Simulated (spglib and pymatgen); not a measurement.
K₂FeF₅ structure problem

Space group Pnma (No. 62); a = 7.2949 Å, b = 5.6501 Å, c = 11.4872 Å, α = 90.00°, β = 90.00°, γ = 90.00°

```csv
atom,site,symmetry,x,y,z
K,4c,.m.,0.1618,0.2500,0.4149
K,4c,.m.,0.0185,0.7500,0.2215
Fe,4c,.m.,0.1745,0.2500,0.0637
F,4a,-1,0.0000,0.0000,0.0000
F,4c,.m.,0.0251,0.2500,0.1987
F,4c,.m.,0.2177,0.7500,0.4099
F,8d,1,0.3276,0.0028,0.1160
```

Primitive lattice vectors (Å):
```
 7.2949   0.0000   0.0000
 0.0000   5.6501   0.0000
 0.0000   0.0000  11.4872
```

Give the reciprocal lattice vectors (with 2π) and the volume of the Brillouin zone.

rows in 1/Å:
```
0.8613  0.0000  0.0000
0.0000  1.1121  0.0000
0.0000  0.0000  0.5470
```

Zone volume 0.5239 Å⁻³.

Reduce the Γ-centred 5×6×3 Monkhorst–Pack mesh by symmetry and time reversal: how many points are left?

24 of 90.

The structure is the DFT-relaxed one (GGA, GGA+U or r2SCAN) of Materials Project entry mp-1204916. Worked out with spglib and pymatgen to 0.01 Å.
